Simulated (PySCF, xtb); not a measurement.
AlF, SMILES [F][Al] (connectivity only; charge and spin as stated), neutral, multiplicity 1.

GFN2-xTB (xtb 6.7.1) at its own geometry gives an orbital gap of 2.83 eV and a dipole moment of 1.77 D.

Geometry: PBE0-D3(BJ)/def2-TZVPD.

Problem. What does HF/def2-TZVPD (PySCF) give? (An estimate is asked for; the answer gives what the named calculation found.)

Solution. gap 10.35 eV (levels -9.20 and 1.15 eV), dipole 1.40 D.
